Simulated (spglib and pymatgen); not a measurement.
The cell below is in an arbitrary setting: basis, origin, orientation and order of atoms are not standard.

```xyz
28
Lattice="0.9905 0.4050 3.3068 -4.7710 3.1842 3.0256 -5.2477 -12.1820 6.7169" Properties=species:S:1:pos:R:3 pbc="T T T"
H     -4.0100    -0.3178     3.9766
H     -3.1799    -8.2524     6.8489
H     -2.2765    -4.8191     6.6685
H     -3.7751    -5.2126     7.1008
H     -7.2079    -9.9744     9.2596
H     -1.4035     0.7007     2.6252
H     -4.5667     1.1890     3.8941
H     -6.4524    -4.6746     9.4421
Li    -4.0226    -3.5809     5.1502
Li    -7.1953    -6.7113     8.0860
Li    -5.3549     0.1364     6.0872
Li    -5.8630   -10.4286     7.1490
N     -2.5884    -1.4084     3.7541
N     -6.3716    -2.6366     6.0310
N     -4.8463    -7.6557     7.2052
N     -8.6295    -8.8838     9.4820
O     -7.0397    -5.4382     9.6996
O     -5.8579    -8.4253     7.2349
O     -5.3600    -1.8669     6.0012
O     -3.1877    -4.4490     6.8433
O     -2.5380    -2.5782     4.2498
O     -6.3935   -10.5399     9.1377
O     -6.1278    -3.8372     5.7205
O     -5.0901    -6.4551     7.5157
O     -8.6800    -7.7140     8.9864
O     -4.3739     2.9891     3.4846
O     -4.8244     0.2476     4.0985
O     -1.5963    -1.0994     3.0346
```

What is the symmetry of this crystal? Give space group, standard cell and sites.

Monoclinic, point group 2/m, Pearson symbol mP28; the primitive cell holds 28 atoms. Sites, in one of the equivalent choices of origin:

Space group P2₁/c (No. 14); a = 3.476 Å, b = 14.456 Å, c = 6.485 Å, α = γ = 90.00°, β = 106.94°

| atom | site | symmetry | x | y | z |
|---|---|---|---|---|---|
| Li | 4e | 1 | 0.3596 | 0.3344 | 0.1451 |
| H | 4e | 1 | 0.0877 | 0.9571 | 0.2572 |
| H | 4e | 1 | 0.0334 | 0.3817 | 0.4330 |
| N | 4e | 1 | 0.2087 | 0.1380 | 0.2202 |
| O | 4e | 1 | 0.3535 | 0.2150 | 0.3015 |
| O | 4e | 1 | 0.1775 | 0.0780 | 0.3562 |
| O | 4e | 1 | 0.0679 | 0.8894 | 0.2268 |

The structure is the DFT-relaxed one (GGA, GGA+U or r2SCAN) of Materials Project entry mp-722902. Worked out with spglib and pymatgen to 0.01 Å.
